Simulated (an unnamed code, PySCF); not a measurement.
Reaction (SMILES): C[SiH2]N[SiH](C)C + 5 [H][H] (H2) → 3 C (CH4) + N (NH3) + 2 [SiH4] (SiH4)
Structures are relaxed separately at B3LYP-D3(BJ)/def2-TZVP in the unnamed code, one conformer each, not searched for the lowest.

Wanted: energy of full hydrogenation (0 K, with B3LYP-D3(BJ) harmonic zero-point energies from PySCF), in kcal/mol. Cores are frozen in the correlated levels unless marked. No spin-orbit coupling. No relativistic terms. Basis-set limits of correlation are two-point, X^-3; Hartree-Fock from the larger set. [CCSD(T)-MP2]/basis is that difference in the basis named.

RI-MP2/CBS(aug-cc-pV(T+d)Z,aug-cc-pV(Q+d)Z)+[CCSD(T)-MP2]/aug-cc-pV(T+d)Z (unnamed code) gives 16.4 kcal/mol.

**Question.** Another calculation gave 11.8 kcal/mol. Which level was it?
(A) CAM-B3LYP/def2-TZVPD (unnamed code)
(B) B2GP-PLYP/def2-TZVPD (unnamed code)
(C) PBE-QIDH/def2-TZVPD (unnamed code)
(D) PBE/def2-TZVPD (unnamed code)

**Answer.** B, B2GP-PLYP/def2-TZVPD (unnamed code). The others give 8.0 (PBE), 14.4 (PBE-QIDH), 4.1 (CAM-B3LYP) kcal/mol.
